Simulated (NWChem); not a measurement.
System meant: C$_{2}$H$_{8}$Si$_{2}$; SMILES C1C[SiH2][SiH2]1

NWChem input:

```
start job
memory heap 200 mb stack 900 mb global 1100 mb
geometry units angstroms noautosym nocenter noautoz
  C      0.731878    -0.258152     1.249936
  C     -0.731878     0.258152     1.249936
  Si    -1.164949    -0.093466    -0.586419
  Si     1.164949     0.093466    -0.586419
  H      0.749439    -1.351981     1.396573
  H      1.375767     0.183608     2.027365
  H     -0.749439     1.351981     1.396573
  H     -1.375767    -0.183608     2.027365
  H     -2.106338     0.840822    -1.278259
  H     -1.645978    -1.497636    -0.786281
  H      1.645978     1.497636    -0.786281
  H      2.106338    -0.840822    -1.278259
end
basis spherical
  * library def2-svp
end
dft
  xc m06-2x
  iterations 150
end
property
  shielding 6 1 3 5 6 9 10
end
task dft property
```

End of the output:

```
 Vector   27  Occ=0.000000D+00  E= 5.470289D-02
              MO Center=  8.1D-09,  7.3D-09, -3.2D-01, r^2= 6.0D+00
   Bfn.  Coefficient  Atom+Function         Bfn.  Coefficient  Atom+Function
  ----- ------------  ---------------      ----- ------------  ---------------
     3      1.221213   1 C  s                17      1.221213   2 C  s
    41     -0.853805   3 Si pz               59     -0.853805   4 Si pz
    66     -0.407273   5 H  s                76     -0.407273   7 H  s
    71     -0.351753   6 H  s                81     -0.351753   8 H  s
    86     -0.302083   9 H  s               101     -0.302083  12 H  s

 center of mass
 --------------
 x =   0.00000000 y =  -0.00000000 z =  -0.00158604

 moments of inertia (a.u.)
 ------------------
         304.540631207852          -5.084197232468           0.000000000000
          -5.084197232468         648.631291822950           0.000000000000
           0.000000000000           0.000000000000         428.270964698433

     Multipole analysis of the density
     ---------------------------------

     L   x y z        total         alpha         beta         nuclear
     -   - - -        -----         -----         ----         -------
     0   0 0 0     -0.000000    -24.000000    -24.000000     48.000000

     1   1 0 0      0.000000      0.000000      0.000000     -0.000000
     1   0 1 0     -0.000000     -0.000000     -0.000000     -0.000000
     1   0 0 1      0.177344     -1.138040     -1.138040      2.453424

     2   2 0 0    -32.149275   -129.683248   -129.683248    227.217222
     2   1 1 0     -0.227435     -1.271258     -1.271258      2.315080
     2   1 0 1     -0.000000     -0.000000     -0.000000      0.000000
     2   0 2 0    -31.815645    -34.954512    -34.954512     38.093379
     2   0 1 1      0.000000      0.000000      0.000000      0.000000
     2   0 0 2    -31.435083    -96.071025    -96.071025    160.706967

          -----------------------------------------
          Chemical Shielding Tensors (GIAO, in ppm)
          -----------------------------------------

 ------------------------------------------------------------------------
  xm06: d2 not coded                    0
 ------------------------------------------------------------------------
 ------------------------------------------------------------------------
  current input line :
    27: task dft property
 ------------------------------------------------------------------------
 ------------------------------------------------------------------------
 This error has not yet been assigned to a category
 ------------------------------------------------------------------------
 For more information see the NWChem manual at https://nwchemgit.github.io

0: xm06: d2 not coded:Received an Error in Communication
```

What is wrong, and how is it mended?

The program stopped with an error. Cause: this functional's second derivatives, which shieldings need, aren't coded here; the fix takes a hybrid GGA instead. This input runs:
```
start job
memory heap 200 mb stack 900 mb global 1100 mb
geometry units angstroms noautosym nocenter noautoz
  C      0.731878    -0.258152     1.249936
  C     -0.731878     0.258152     1.249936
  Si    -1.164949    -0.093466    -0.586419
  Si     1.164949     0.093466    -0.586419
  H      0.749439    -1.351981     1.396573
  H      1.375767     0.183608     2.027365
  H     -0.749439     1.351981     1.396573
  H     -1.375767    -0.183608     2.027365
  H     -2.106338     0.840822    -1.278259
  H     -1.645978    -1.497636    -0.786281
  H      1.645978     1.497636    -0.786281
  H      2.106338    -0.840822    -1.278259
end
basis spherical
  * library def2-svp
end
dft
  xc pbe0
  iterations 150
end
property
  shielding 6 1 3 5 6 9 10
end
task dft property
```
It converges to -659.40215 Ha (PBE0/def2-SVP, GIAO).
